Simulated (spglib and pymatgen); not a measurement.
Space group Pm-3m (No. 221); a = 3.440 Å, b = 3.440 Å, c = 3.440 Å, α = 90.00°, β = 90.00°, γ = 90.00°

| atom | site | symmetry | x | y | z |
|---|---|---|---|---|---|
| Li | 1a | m-3m | 0.0000 | 0.0000 | 0.0000 |
| Tl | 1b | m-3m | 0.5000 | 0.5000 | 0.5000 |

In a 2×2×2 supercell of the conventional cell, repeated periodically, the Tl atom at (0.5000, 0.5000, 0.5000) of the first cell is replaced by Sc; no atom relaxes.

**Question.** What space group results, and how do the sites split?

**Answer.** Cubic, point group m-3m (order 48, from 48), Pearson symbol cP16. Geometry alone; nothing is said of energy. Sites in one of the equivalent settings:

Space group Pm-3m (No. 221); a = 6.880 Å, b = 6.880 Å, c = 6.880 Å, α = 90.00°, β = 90.00°, γ = 90.00°

```
atom  site  symmetry       x       y       z
----  ----  --------  ------  ------  ------
Li      8g       .3m  0.2500  0.2500  0.2500
Sc      1a      m-3m  0.0000  0.0000  0.0000
Tl      3d    4/mm.m  0.0000  0.0000  0.5000
Tl      3c    4/mm.m  0.0000  0.5000  0.5000
Tl      1b      m-3m  0.5000  0.5000  0.5000
```

Structure: Materials Project mp-934, relaxed with DFT. By spglib and pymatgen, symprec 0.01 Å.
